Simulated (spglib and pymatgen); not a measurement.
Ba2ScReO6: a form to analyse

```
CELL_PARAMETERS angstrom
      0.00000     4.10280     4.10280
      4.10280     0.00000     4.10280
      4.10280     4.10280     0.00000
ATOMIC_POSITIONS crystal
  Ba 0.25000 0.25000 0.25000
  Ba 0.75000 0.75000 0.75000
  Sc 0.50000 0.50000 0.50000
  Re 0.00000 0.00000 0.00000
  O  0.75811 0.24189 0.24189
  O  0.24189 0.75811 0.75811
  O  0.24189 0.75811 0.24189
  O  0.75811 0.24189 0.75811
  O  0.24189 0.24189 0.75811
  O  0.75811 0.75811 0.24189
```

### Question
Give the reciprocal lattice vectors (with 2π) and the volume of the Brillouin zone.

### Answer
rows in 1/Å:
```
-0.7657   0.7657   0.7657
 0.7657  -0.7657   0.7657
 0.7657   0.7657  -0.7657
```

Zone volume 1.796 Å⁻³.

### Question
Reduce the Γ-centred 7×7×7 Monkhorst–Pack mesh by symmetry and time reversal: how many points are left?

### Answer
20 of 343.

Structure: Materials Project mp-1206861, relaxed with DFT. By spglib and pymatgen, symprec 0.01 Å.
